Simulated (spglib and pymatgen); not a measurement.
Space group P6₃/mmc (No. 194); a = b = 3.853 Å, c = 6.377 Å, α = β = 90.00°, γ = 120.00°

```tsv
atom	site	symmetry	x	y	z
Yb	2c	-6m2	0.3333	0.6667	0.2500
```

**Question.** What layers does a cut along (101) meet, and what is the surface unit cell?

**Answer.** Surface mesh 3.853 Å × 7.451 Å, angle 105.0°, area 27.73 Å². The stacking repeats (up to a lateral shift) every 2.956 Å. Layers (atoms within 0.1 Å grouped), per mesh:

```
layer  height (Å)  atoms  gap to next (Å)
-----  ----------  -----  ---------------
1            0.00     Yb             0.49
2            0.49     Yb             2.46
```

Coordinates from mp-141 of the Materials Project (computed, not measured). Analysis: spglib and pymatgen, 0.01 Å.
